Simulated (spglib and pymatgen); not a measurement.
Total pair distribution g(r) of the ideal crystal, all pairs weighted alike, broadened by a Gaussian of σ = 0.08 Å:

```csv
r (Å),g(r)
2.6,0.00
2.7,0.17
2.8,2.04
2.9,7.03
3.0,7.62
3.1,2.82
3.2,0.38
3.3,0.02
3.4,0.00
3.5,0.00
3.6,0.00
3.7,0.00
3.8,0.00
3.9,0.02
4.0,0.32
4.1,1.27
4.2,2.06
4.3,1.17
4.4,0.17
4.5,0.01
4.6,0.03
4.7,0.28
4.8,0.64
4.9,0.39
5.0,1.19
5.1,3.95
5.2,3.74
5.3,0.98
5.4,0.10
5.5,0.56
5.6,2.13
5.7,2.17
5.8,0.79
5.9,1.04
6.0,1.04
```

### Question
To which candidate does the pair distribution belong?
A) TePb, Fm-3m (No. 225), a = b = c = 6.5418 Å, α = β = γ = 90.00°
B) Ti3Pb, P6₃/mmc (No. 194), a = b = 5.9550 Å, c = 4.8058 Å, α = β = 90.00°, γ = 120.00°
C) PbSe, Fm-3m (No. 225), a = b = c = 6.1817 Å, α = β = γ = 90.00°
D) TiB2, P6/mmm (No. 191), a = b = 3.0259 Å, c = 3.2288 Å, α = β = 90.00°, γ = 120.00°

### Answer
B, Ti3Pb, P6₃/mmc (No. 194), a = b = 5.9550 Å, c = 4.8058 Å, α = β = 90.00°, γ = 120.00°

Other candidates: TePb, DFT-relaxed, Materials Project mp-19717; TiB2, DFT-relaxed, Materials Project mp-1145; PbSe, DFT-relaxed, Materials Project mp-2201.

Structure: Materials Project mp-866184, relaxed with DFT. By spglib and pymatgen, symprec 0.01 Å.
